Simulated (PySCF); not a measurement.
Al2Cl2H4, neutral, multiplicity 1.

```xyz
8

Al     0.0000     0.0000     1.6427
Al     0.0000     0.0000    -1.6427
Cl     0.0000     1.6366     0.0000
H     -1.4169     0.0000     2.3333
H      1.4169     0.0000     2.3333
Cl     0.0000    -1.6366     0.0000
H     -1.4169     0.0000    -2.3333
H      1.4169     0.0000    -2.3333
```
Charge 0, spin multiplicity 1.

Coordinates come from a PBE0-D3(BJ)/def2-SVP optimisation. The isomer is the one that the SMILES or the coordinates give; other isomers of the formula were not compared.

These are PBE/pcSseg-1 run with PySCF values and carry that method's errors. Non-relativistic, no solvent.

Computed absolute GIAO shielding of each atom: isotropic value and principal components (ppm):
```csv
atom,σ(iso),σ11,σ22,σ33,span
Al1,392.6,326.7,358.2,493.0,166.3
Al2,392.6,326.7,358.2,493.0,166.3
Cl3,913.6,781.5,961.6,997.8,216.3
H4,26.3,23.4,23.7,31.7,8.3
H5,26.3,23.4,23.7,31.7,8.3
Cl6,913.6,781.5,961.6,997.8,216.3
H7,26.3,23.4,23.7,31.7,8.3
H8,26.3,23.4,23.7,31.7,8.3
```
